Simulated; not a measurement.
MgO: cubic, a = 4.5751 Å, b = 4.5751 Å, c = 4.5751 Å, α = 90.00°, β = 90.00°, γ = 90.00°.

**Question.** Compute d for (211) and (210) and their interplanar angle.

**Answer.** d(211) = 1.868 Å, d(210) = 2.046 Å, angle between normals 24.1°; both lie in the zone [-1 2 0].

**Question.** Compute d for (321) and (3 1 -2) and their interplanar angle.

**Answer.** d(321) = 1.223 Å, d(3 1 -2) = 1.223 Å, angle between normals 50.0°; both lie in the zone [-5 9 -3].

**Question.** Give the spacings of the planes (211) and (3 3 -2) and the angle between them.

**Answer.** d(211) = 1.868 Å, d(3 3 -2) = 0.975 Å, angle between normals 52.5°; both lie in the zone [-5 7 3].

The structure was relaxed: PBEsol, not spin-polarised, no dispersion term. This is a model phase: the elements were set into a structure type, and it need not exist. By spglib and pymatgen, symprec 0.01 Å.
